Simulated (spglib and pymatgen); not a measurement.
```yaml
crystal:
  lattice:
    - [3.31527, 1.91407, 5.67942]
    - [-3.31527, 1.91407, 5.67942]
    - [0.00000, -3.82814, 5.67942]
  atoms:
    - { symbol: Re, position: [0.50000, 0.50000, 0.50000] }
    - { symbol: Ag, position: [0.76842, 0.76842, 0.76842] }
    - { symbol: Ag, position: [0.23158, 0.23158, 0.23158] }
    - { symbol: Cl, position: [0.14933, 0.72998, 0.38025] }
    - { symbol: Cl, position: [0.85067, 0.27002, 0.61975] }
    - { symbol: Cl, position: [0.38025, 0.14933, 0.72998] }
    - { symbol: Cl, position: [0.61975, 0.85067, 0.27002] }
    - { symbol: Cl, position: [0.72998, 0.38025, 0.14933] }
    - { symbol: Cl, position: [0.27002, 0.61975, 0.85067] }
```

Problem. Give it as an XYZ file.

Solution. 
```xyz
9
Lattice="3.3153 1.9141 5.6794 -3.3153 1.9141 5.6794 0.0000 -3.8281 5.6794" Properties=species:S:1:pos:R:3 pbc="T T T"
Re     0.0000     0.0000     8.5191
Ag     0.0000     0.0000    13.0925
Ag     0.0000     0.0000     3.9458
Cl    -1.9250     0.2274     7.1535
Cl     1.9250    -0.2274     9.8847
Cl     0.7656    -1.7808     7.1535
Cl    -0.7656     1.7808     9.8847
Cl     1.1594     1.5534     7.1535
Cl    -1.1594    -1.5534     9.8847
```

Structure: Materials Project mp-23472, relaxed with DFT. (spglib and pymatgen; tolerance 0.01 Å.)
